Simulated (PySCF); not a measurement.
C3H4O2, SMILES O=C/C=C\O. Geometry: PBE-D3(BJ)/def2-SVP. One conformer was computed; it need not be the lowest.

Computed equilibrium geometry at PBE-D3(BJ)/def2-SVP (PySCF confirms it by a frequency run) as a Z-matrix, and its point group (one conformer of several):
point group Cs.
```
C
C 1 1.3885
O 2 1.3087 1 122.76
H 3 1.0596 2 103.41 1 0.00
H 1 1.0972 2 121.17 3 180.00
H 2 1.1077 3 114.92 4 180.00
C 1 1.4324 5 121.52 2 180.00
O 7 1.2592 1 122.81 5 -180.00
H 7 1.1203 8 118.54 4 180.00
```
